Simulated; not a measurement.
## How fast states decay through CsK2IO

A new crystal, CsK2IO: structure, gap and complex bands. It is built by putting Cs for part of the K in the K3IO structure of space group Pm-3m, with the volume rescaled by atomic radii. The parent structure comes from the Materials Project.

Calculated with an electronic-structure code; PBE DFT, plane waves, PAW files, in the first sound run; inputs show where later runs differ.

The structure was built from a prototype and need not be the compound's stable phase.

**1. Set-up**

Symmetry: P4/mmm, No. 123, tetragonal system. Conventional cell: a = 5.469 Å, b = 5.469 Å, c = 5.469 Å, α = 90.00°, β = 90.00°, γ = 90.00°. Nearest to K lie 2 O at 2.73 Å and 4 Cs at 3.87 Å and 4 I at 3.87 Å and 4 K at 3.87 Å. Nearest to Cs lie 2 O at 2.73 Å and 8 K at 3.87 Å and 4 I at 3.87 Å. Nearest to I lie 8 K at 3.87 Å and 4 Cs at 3.87 Å. Nearest to O lie 4 K at 2.73 Å and 2 Cs at 2.73 Å. It derives from K3IO. Cs for part of the K in the K3IO structure of space group Pm-3m. Farther neighbours and most contacts between anions are not listed.

**2. Relaxing the new crystal**

The substituted atoms don't fit the parent's cell, so cell and atoms relax together. A small smearing keeps the run stable in case the gap closes on the way.

input.yaml reads:

```yaml
crystal:
  lattice:
    - [5.4692253824, 0.0, 0.0]
    - [0.0, 5.4692253824, 0.0]
    - [0.0, 0.0, 5.4692253824]
  atoms:
    - { symbol: K, position: [0.5, 0.0, 0.0] }
    - { symbol: Cs, position: [0.0, 0.0, 0.5] }
    - { symbol: K, position: [0.0, 0.5, 0.0] }
    - { symbol: I, position: [0.5, 0.5, 0.5] }
    - { symbol: O, position: [0.0, 0.0, 0.0] }
kpoints:
  mp_grid: { grid: [4, 4, 4] }
scf:
  occupations: { method: gaussian, width: 0.03 }
hamiltonian:
  xc: pbe
output:
  forces: true
  stress: true
relax:
  f_tol: 0.02
  max_steps: 60
  cell: {}
```

On the command line:

```
dft run input.yaml --threads 2 --pin off --max-ram 4096MiB --backend cpu --events-out ev --progress --plain --runs-dir out
```

Numbers of over 12 decimals in the logs are rounded to 6 here.

Log:

```text
Engine: dft, x86_64-unknown-linux-gnu
Pseudopotentials: kind: paw
Pseudopotential: K, paw, valence charge 9, recommended cutoff 420 eV (normal), K.paw
Pseudopotential: Cs, paw, valence charge 9, recommended cutoff 420 eV (normal), Cs.paw
Pseudopotential: I, paw, valence charge 17, recommended cutoff 420 eV (normal), I.paw
Pseudopotential: O, paw, valence charge 6, recommended cutoff 420 eV (normal), O.paw
Functional definition: PBE
  parameter kappa = 0.804
  parameter beta = 0.066725
  exchange = pbe_x(kappa = kappa, mu = beta*pi^2/3)
  correlation = pbe_c(beta = beta)
Crystal: 5 atoms, lattice volume = 163.598 Å³
Basis set: ecut = 420 eV, 3191 PW (Γ), exchange–correlation on 80×80×80 points (8 copies of the dense FFT grid, shifted against one another)
Bands: 30, of which v1, the nominal top of the filled ones, is band 25 counted from 1 (24 counted from 0)
Symmetry: 16 space group operations
Space group: P4/mmm (ITA 123), of the structure as read, at distance tolerance 5.5e-5 Å
k-points: 18 of 64
Non-local potential: K, projectors of the file, l = 0: 3, l = 1: 2, l = 2: 2
Non-local potential: Cs, projectors of the file, l = 0: 3, l = 1: 2, l = 2: 2, l = 3: 2
Non-local potential: I, projectors of the file, l = 0: 2, l = 1: 2, l = 2: 2, l = 3: 2
Non-local potential: O, projectors of the file, l = 0: 2, l = 1: 2, l = 2: 1
PAW form: soft (Blöchl's): semilocal exchange-correlation on the pseudo side does not see the compensation charge
PAW one-centre angular grid: K, 110 points (default); XC on 64 Gauss nodes
PAW one-centre angular grid: Cs, 194 points (default); XC on 64 Gauss nodes
PAW one-centre angular grid: I, 590 points (default); XC on 64 Gauss nodes
PAW one-centre angular grid: O, 110 points (default); XC on 64 Gauss nodes
Initial density: superposition of atomic densities (neutral atoms: chi_scale 0, normalization atom), corrected by the library's trained network
Initial wavefunctions: pseudopotential atomic-orbital guess
Functional: x = pbe(κ = 0.804, μ = 0.219515), c = pbe(β = 0.066725)
SCF iter   1: F=—  HF=-16830.147019 eV  |F-HF|=—  |Δ(HF+E_count)|=         —  Δρ=4.63e-3  dr2=3.85e-2  ethr=1.77e-3  ⟨swp⟩=10.1  Hψ=2776  notcnv=0
preconditioner: auto → Resta (q_TF=auto, 2.239 Å⁻¹)  ε∞=2.9  [insulator: Δε(μ)=0.445 eV  Ē_g=12.262 eV  σ=0.030 eV  W_gap=1.00  n_scr=26 (ndim 8)  ℏωp=16.9 eV  f_vac=0.055  D(μ)=0.00/eV (n_scr^D=0)  ε∞_Penn≈2.9]
SCF iter   2: F=—  HF=-16830.139363 eV  |F-HF|=—  |Δ(HF+E_count)|=   7.66e-3  Δρ=3.83e-3  dr2=1.73e-2  ethr=7.70e-5  ⟨swp⟩=3.0  Hψ=1194  notcnv=0  defer=18
SCF iter   3: F=—  HF=-16830.136391 eV  |F-HF|=—  |Δ(HF+E_count)|=   2.97e-3  Δρ=1.24e-3  dr2=2.41e-3  ethr=3.47e-5  ⟨swp⟩=2.0  Hψ=864  notcnv=0  defer=18
SCF iter   4: F=—  HF=-16830.135677 eV  |F-HF|=—  |Δ(HF+E_count)|=   7.14e-4  Δρ=2.27e-4  dr2=1.50e-4  ethr=4.81e-6  ⟨swp⟩=2.1  Hψ=835  notcnv=0  defer=18
SCF iter   5: F=—  HF=-16830.135668 eV  |F-HF|=—  |Δ(HF+E_count)|=   9.04e-6  Δρ=7.25e-5  dr2=1.41e-5  ethr=3.00e-7  ⟨swp⟩=2.0  Hψ=972  notcnv=0  defer=18
SCF iter   6: F=—  HF=-16830.135601 eV  |F-HF|=—  |Δ(HF+E_count)|=   6.71e-5  Δρ=2.42e-5  dr2=1.08e-6  ethr=2.82e-8  ⟨swp⟩=2.0  Hψ=971  notcnv=0  defer=18
SCF iter   7: F=-16830.135602 eV  HF=-16830.135602 eV  |F-HF|=8.38e-8  |Δ(HF+E_count)|=   4.86e-7  Δρ=5.40e-6  dr2=5.12e-8  ethr=2.00e-10  ⟨swp⟩=3.9  Hψ=2430  notcnv=0
SCF 1 converged in 7 iterations: F = -16830.135602 eV  dr2 = 5.12e-8
  greatest PAW one-centre occupation: 0.999 electrons in one spin orbital (limit 2), on the I atom at site 3 (counted from 0), in its partial waves of l = 2
relax step   1: F+E_penalty+E_count = -16830.13560182 eV  Δ(F+E_penalty+E_count) = +0.000e0 eV  max|allowed force component| = 1.057e-28 eV/Å  Δτ_max = 0.0000 Å  P = +1.501 GPa  Ω = 163.598 Å³  (7 SCF iters, dr2 threshold 1.00e-7 eV, accepted)
Crystal: 5 atoms, lattice volume = 172.091 Å³
Basis set: ecut = 420 eV, 3359 PW (Γ), exchange–correlation on 80×80×80 points (8 copies of the dense FFT grid, shifted against one another)
Initial density: handed on by an earlier stage of this run
Initial wavefunctions: those handed on with the density
iter 1 solved again at ethr=7.93e-5 eV; its pass at ethr=3.10e-3 eV (dr2=3.97e-2 eV) is discarded
SCF iter   1: F=—  HF=-16830.250003 eV  |F-HF|=—  |Δ(HF+E_count)|=         —  Δρ=3.57e-3  dr2=3.99e-2  ethr=7.93e-5  ⟨swp⟩=2.1  Hψ=3433  notcnv=0
preconditioner: auto → Resta (q_TF=auto, 2.220 Å⁻¹)  ε∞=2.9  [insulator: Δε(μ)=0.209 eV  Ē_g=12.112 eV  σ=0.030 eV  W_gap=1.00  n_scr=28 (ndim 8)  ℏωp=16.5 eV  f_vac=0.073  D(μ)=0.00/eV (n_scr^D=0)  ε∞_Penn≈2.9]
SCF iter   2: F=—  HF=-16830.241641 eV  |F-HF|=—  |Δ(HF+E_count)|=   8.36e-3  Δρ=2.91e-3  dr2=1.46e-2  ethr=7.93e-5  ⟨swp⟩=3.4  Hψ=1021  notcnv=0
SCF iter   3: F=—  HF=-16830.239121 eV  |F-HF|=—  |Δ(HF+E_count)|=   2.52e-3  Δρ=1.18e-3  dr2=4.39e-3  ethr=2.92e-5  ⟨swp⟩=2.0  Hψ=1030  notcnv=0  defer=6
SCF iter   4: F=—  HF=-16830.238270 eV  |F-HF|=—  |Δ(HF+E_count)|=   8.51e-4  Δρ=4.73e-4  dr2=9.24e-4  ethr=8.78e-6  ⟨swp⟩=2.0  Hψ=629  notcnv=0  defer=7
SCF iter   5: F=—  HF=-16830.238115 eV  |F-HF|=—  |Δ(HF+E_count)|=   1.55e-4  Δρ=1.25e-4  dr2=5.64e-5  ethr=1.85e-6  ⟨swp⟩=2.0  Hψ=642  notcnv=0  defer=6
SCF iter   6: F=—  HF=-16830.238028 eV  |F-HF|=—  |Δ(HF+E_count)|=   8.75e-5  Δρ=2.21e-5  dr2=1.20e-6  ethr=1.13e-7  ⟨swp⟩=2.4  Hψ=877  notcnv=0  defer=6
SCF iter   7: F=-16830.238030 eV  HF=-16830.238030 eV  |F-HF|=9.25e-8  |Δ(HF+E_count)|=   1.90e-6  Δρ=5.76e-6  dr2=8.49e-8  ethr=1.00e-9  ⟨swp⟩=5.1  Hψ=1999  notcnv=0
SCF 2 converged in 7 iterations: F = -16830.238030 eV  dr2 = 8.49e-8
relax step   2: F+E_penalty+E_count = -16830.23802992 eV  Δ(F+E_penalty+E_count) = -1.024e-1 eV  max|allowed force component| = 3.881e-29 eV/Å  Δτ_max = 0.0000 Å  P = +0.314 GPa  Ω = 172.091 Å³  energy of the carried Pulay correction = -4.187e-3 eV  (7 SCF iters, dr2 threshold 5.00e-7 eV, accepted)
Crystal: 5 atoms, lattice volume = 174.466 Å³
Basis set: ecut = 420 eV, 3407 PW (Γ), exchange–correlation on 80×80×80 points (8 copies of the dense FFT grid, shifted against one another)
iter 1 solved again at ethr=5.87e-6 eV; its pass at ethr=3.10e-3 eV (dr2=2.94e-3 eV) is discarded
SCF iter   1: F=—  HF=-16830.248708 eV  |F-HF|=—  |Δ(HF+E_count)|=         —  Δρ=1.01e-3  dr2=2.97e-3  ethr=5.87e-6  ⟨swp⟩=2.1  Hψ=3367  notcnv=0
preconditioner: auto → Resta (q_TF=auto, 2.215 Å⁻¹)  ε∞=2.8  [insulator: Δε(μ)=0.406 eV  Ē_g=12.116 eV  σ=0.030 eV  W_gap=1.00  n_scr=28 (ndim 8)  ℏωp=16.4 eV  f_vac=0.073  D(μ)=0.00/eV (n_scr^D=0)  ε∞_Penn≈2.8]
SCF iter   2: F=—  HF=-16830.248069 eV  |F-HF|=—  |Δ(HF+E_count)|=   6.39e-4  Δρ=7.50e-4  dr2=1.01e-3  ethr=5.87e-6  ⟨swp⟩=2.0  Hψ=871  notcnv=0
SCF iter   3: F=—  HF=-16830.247925 eV  |F-HF|=—  |Δ(HF+E_count)|=   1.43e-4  Δρ=4.35e-4  dr2=4.80e-4  ethr=2.02e-6  ⟨swp⟩=2.0  Hψ=852  notcnv=0
SCF iter   4: F=—  HF=-16830.247736 eV  |F-HF|=—  |Δ(HF+E_count)|=   1.89e-4  Δρ=1.01e-4  dr2=3.09e-5  ethr=9.59e-7  ⟨swp⟩=2.0  Hψ=713  notcnv=0
SCF iter   5: F=—  HF=-16830.247742 eV  |F-HF|=—  |Δ(HF+E_count)|=   5.85e-6  Δρ=2.35e-5  dr2=1.61e-6  ethr=6.18e-8  ⟨swp⟩=2.0  Hψ=739  notcnv=0
SCF iter   6: F=-16830.247743 eV  HF=-16830.247743 eV  |F-HF|=1.03e-7  |Δ(HF+E_count)|=   1.01e-6  Δρ=5.24e-6  dr2=7.36e-8  ethr=1.00e-9  ⟨swp⟩=5.0  Hψ=1957  notcnv=0
SCF 3 converged in 6 iterations: F = -16830.247743 eV  dr2 = 7.36e-8
relax step   3: F+E_penalty+E_count = -16830.24774313 eV  Δ(F+E_penalty+E_count) = -9.713e-3 eV  max|allowed force component| = 7.636e-29 eV/Å  Δτ_max = 0.0000 Å  P = +0.054 GPa  Ω = 174.466 Å³  energy of the carried Pulay correction = -5.360e-3 eV  (6 SCF iters, dr2 threshold 5.00e-7 eV, accepted)
[...]
relax step   4: F+E_penalty+E_count = -16830.24859364 eV  Δ(F+E_penalty+E_count) = -8.505e-4 eV  max|allowed force component| = 1.527e-28 eV/Å  Δτ_max = 0.0000 Å  P = +0.055 GPa  Ω = 174.523 Å³  energy of the carried Pulay correction = -5.441e-3 eV  (6 SCF iters, dr2 threshold 1.47e-7 eV, accepted)
[...]
relax step   5: F+E_penalty+E_count = -16830.24850253 eV  Δ(F+E_penalty+E_count) = +9.112e-5 eV  max|allowed force component| = 7.226e-29 eV/Å  Δτ_max = 0.0000 Å  P = +0.007 GPa  Ω = 174.971 Å³  energy of the carried Pulay correction = -5.635e-3 eV  (6 SCF iters, dr2 threshold 1.18e-8 eV, accepted)
[...]
relax step   6: F+E_penalty+E_count = -16830.26035512 eV  Δ(F+E_penalty+E_count) = -1.185e-2 eV  max|allowed force component| = 8.709e-29 eV/Å  Δτ_max = 0.0000 Å  P = +0.103 GPa  Ω = 174.971 Å³  stress off target by 2.04e-1 GPa  SCF on the basis re-selected at this cell (its energy is not comparable with the rows above)  (8 SCF iters)
[...]
relax step   7: F+E_penalty+E_count = -16830.26055220 eV  Δ(F+E_penalty+E_count) = -1.971e-4 eV  max|allowed force component| = 3.408e-29 eV/Å  Δτ_max = 0.0000 Å  P = +0.013 GPa  Ω = 176.002 Å³  energy of the carried Pulay correction = -4.907e-4 eV  (6 SCF iters, dr2 threshold 1.04e-7 eV, accepted)
iter 1 solved again at ethr=6.70e-7 eV; its pass at ethr=3.10e-3 eV (dr2=3.35e-4 eV) is discarded
SCF iter   1: F=—  HF=-16830.259632 eV  |F-HF|=—  |Δ(HF+E_count)|=         —  Δρ=1.28e-4  dr2=1.10e-6  ethr=6.70e-7  ⟨swp⟩=3.2  Hψ=4392  notcnv=0
preconditioner: auto → Resta (q_TF=auto, 2.212 Å⁻¹)  ε∞=2.8  [insulator: Δε(μ)=0.502 eV  Ē_g=12.110 eV  σ=0.030 eV  W_gap=1.00  n_scr=28 (ndim 8)  ℏωp=16.3 eV  f_vac=0.074  D(μ)=0.00/eV (n_scr^D=0)  ε∞_Penn≈2.8]
SCF iter   2: F=—  HF=-16830.260620 eV  |F-HF|=—  |Δ(HF+E_count)|=   9.88e-4  Δρ=6.77e-5  dr2=1.13e-6  ethr=2.19e-9  ⟨swp⟩=2.6  Hψ=961  notcnv=0
SCF iter   3: F=—  HF=-16830.260804 eV  |F-HF|=—  |Δ(HF+E_count)|=   1.84e-4  Δρ=4.56e-5  dr2=1.13e-7  ethr=2.19e-9  ⟨swp⟩=2.0  Hψ=846  notcnv=0
SCF iter   4: F=—  HF=-16830.260978 eV  |F-HF|=—  |Δ(HF+E_count)|=   1.74e-4  Δρ=1.10e-5  dr2=1.84e-8  ethr=2.27e-10  ⟨swp⟩=2.0  Hψ=858  notcnv=0
SCF iter   5: F=—  HF=-16830.260988 eV  |F-HF|=—  |Δ(HF+E_count)|=   1.00e-5  Δρ=1.19e-6  dr2=7.48e-10  ethr=3.68e-11  ⟨swp⟩=2.0  Hψ=876  notcnv=0
SCF iter   6: F=—  HF=-16830.260988 eV  |F-HF|=—  |Δ(HF+E_count)|=   9.84e-8  Δρ=1.78e-7  dr2=9.71e-11  ethr=1.50e-12  ⟨swp⟩=2.0  Hψ=864  notcnv=0
SCF iter   7: F=-16830.260988 eV  HF=-16830.260988 eV  |F-HF|=0.00e0  |Δ(HF+E_count)|=  2.11e-10  Δρ=8.21e-8  dr2=1.48e-11  ethr=1.00e-12  ⟨swp⟩=4.8  Hψ=1914  notcnv=0
SCF 8 converged in 7 iterations: F = -16830.260988 eV  dr2 = 1.48e-11
relax step   8: F+E_penalty+E_count = -16830.26098802 eV  Δ(F+E_penalty+E_count) = -4.358e-4 eV  max|allowed force component| = 3.355e-29 eV/Å  Δτ_max = 0.0000 Å  P = +0.013 GPa  Ω = 176.002 Å³  stress off target by 3.50e-2 GPa  SCF on the basis re-selected at this cell (its energy is not comparable with the rows above)  (7 SCF iters)
basis re-selected at this cell: Δ(F+E_penalty+E_count) = -4.358e-4 eV, ΔP = +0.001 GPa vs the last step (what re-selecting the basis moved, of the pressure what is left beyond the Pulay correction that the steps carried, after the strain that the cell walked since its last selection, with what the two solves' SCF thresholds leave and, on support functions, any second-order correction that the steps lacked; it is no m [...]
SCF converged after 7 iterations
Free energy (F): -16830.260988 eV
Harris-Foulkes:  -16830.260988 eV  (|F-HF|=0.00e0)
Internal energy: -16830.260988 eV  (E = F + TS)
E sigma→0 (E₀):  -16830.260988 eV
Fermi energy:    5.930153 eV
--- Per-component energies (eV) ---
  E_band       = -653.841320
  E_kinetic    = 1014.097320
  E_local      = -4002.144828  (includes V_loc(G=0)·N_el)
  E_nonlocal   = 13.381196
  E_hartree    = 1766.631735
  E_xc         = -648.307270
  E_vxc        = -681.323476  (∫ρ·V_xc dr)
  E_paw        = -11604.662992  (= ΣΔE_a)
  E_vpaw       = -531.117493  (= ΣTr[D̂ρ^β])
  E_aug_tail   = 0.002317  (compensation charges beyond the density's cutoff)
  E_ewald      = -3369.258465
  E_smearing   = -0.000000  (= −TS)
  E_closure    = -0.000000  (closes the sum)
  Σ components = -16830.260988   (vs F -16830.260988, Δ=0.00e0)
--- Forces (eV/Å), atoms counted from 1 ---
  atom   1  K      0.00000000     0.00000000     0.00000000
  atom   2  Cs    -0.00000000    -0.00000000     0.00000000
  atom   3  K      0.00000000    -0.00000000     0.00000000
  atom   4  I      0.00000000     0.00000000     0.00000000
  atom   5  O     -0.00000000    -0.00000000     0.00000000
  max |Σ_I F_I| component: 5.31e-29 eV/Å
--- Stress (GPa, compression-positive) ---
        0.002518       0.000000       0.000000
        0.000000       0.002518       0.000000
        0.000000       0.000000       0.035020
  P = ⅓ Tr σ = 0.0134 GPa (0.134 kbar)
--- Relaxed structure (6 steps of the walk, 6 accepted, 2 SCFs on fresh bases) ---
  F+E_penalty+E_count = -16830.26098802 eV   max|allowed force component| = 3.355e-29 eV/Å   (the final SCF, on the basis selected at the relaxed cell)
  cell:  # Å, volume = 176.0016 Å³
    - [5.457943, 0, 0.0]
    - [0, 5.457943, 0.0]
    - [0.0, 0.0, 5.908245]
  atoms:
    - { symbol: K, position: [0.5, 0, 0.0] }
    - { symbol: Cs, position: [0, 0, 0.5] }
    - { symbol: K, position: [0, 0.5, 0.0] }
    - { symbol: I, position: [0.5, 0.5, 0.5] }
    - { symbol: O, position: [0, 0, 0.0] }
```

Elapsed: 17 s, on 2 threads of Intel Xeon Platinum 8488C (Sapphire Rapids), shared host; peak memory 0.56 GiB.

Relaxation path:

```
step  energy less that of the first step (eV)  largest force component (eV/Å)  pressure (GPa)  volume (Å³)
   1                                   0.0000                          0.0000            1.50       163.60
   2                                  -0.1024                          0.0000            0.31       172.09
   3                                  -0.1121                          0.0000            0.05       174.47
   4                                  -0.1130                          0.0000            0.06       174.52
   5                                  -0.1129                          0.0000            0.01       174.97
  6*                                  -0.1248                          0.0000            0.10       174.97
   7                                  -0.1250                          0.0000            0.01       176.00
  8*                                  -0.1254                          0.0000            0.01       176.00
```

Relaxation steps marked * repeat the geometry before them on a plane-wave basis chosen anew for their cell, so energy and pressure can jump there.

Forces are held to the 16 operations that the run works with; a distortion that breaks them can't arise in this run.

```
conventional cell, symmetrised  before  after  change
                         a (Å)   5.469  5.458  -0.2 %
                         b (Å)   5.469  5.458  -0.2 %
                         c (Å)   5.469  5.908  +8.0 %
              volume (Å³/atom)   32.72  35.20  +7.6 %
```

The relaxed structure:

```cif
data_structure
_symmetry_space_group_name_H-M 'P 1'
_symmetry_Int_Tables_number 1
_cell_length_a 5.4579
_cell_length_b 5.4579
_cell_length_c 5.9082
_cell_angle_alpha 90.000
_cell_angle_beta 90.000
_cell_angle_gamma 90.000
_cell_volume 176.00
loop_
_atom_site_label
_atom_site_type_symbol
_atom_site_fract_x
_atom_site_fract_y
_atom_site_fract_z
_atom_site_occupancy
K1 K 0.50000 0.00000 0.00000 1
Cs2 Cs 0.00000 0.00000 0.50000 1
K3 K 0.00000 0.50000 0.00000 1
I4 I 0.50000 0.50000 0.50000 1
O5 O 0.00000 0.00000 0.00000 1
```

Numbers from this step:

```
free energy  : -16830.2610 eV
Fermi energy : 5.930 eV
pressure     : 0.01335 GPa
```

The largest force component on a free atom ends at 3.4e-29 eV/Å.

[end of part 1 of 4]

[Logs are printed without paths, hosts, clocks, repeated set-up lines and the standing remarks that a program may print on its own settings, such as how far it seeks lower states.]

[Hosts, paths, dates, database ids (printed as entryN), source tags and the programs' standing remarks are cut or masked in the printed files.]

[New means built here by substitution; the compound itself may be known and measured.]
